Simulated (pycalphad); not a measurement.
## Effect of Ti content in Mo-Ti

All values are pycalphad results on the COST 507 light-alloy database (1999) (1 atm), not direct measurements. These are 1990s assessments: newer ones move some temperatures and phases. Amounts are mole fractions of atoms. Diffusion is slow at the low end, where real alloys seldom reach equilibrium.

### Question
One of these alloys has its liquidus at 2768 K, its solidus at 2696 K, and holds BCC_A2 1.00 at 500 K. Which?
A. Mo-13.03Ti (wt.%)
B. Mo-6.116Ti (wt.%)
C. Mo-9.468Ti (wt.%)
D. Mo-29.99Ti (wt.%)
E. Mo-52.97Ti (wt.%)

### Answer
C, Mo-9.468Ti (wt.%). The others: Mo-6.116Ti (wt.%), liquidus 2812, solidus 2764; Mo-13.03Ti (wt.%), liquidus 2720, solidus 2627; Mo-29.99Ti (wt.%), liquidus 2509, solidus 2364; Mo-52.97Ti (wt.%), liquidus 2259, solidus 2148

BCC_A2 is bcc.
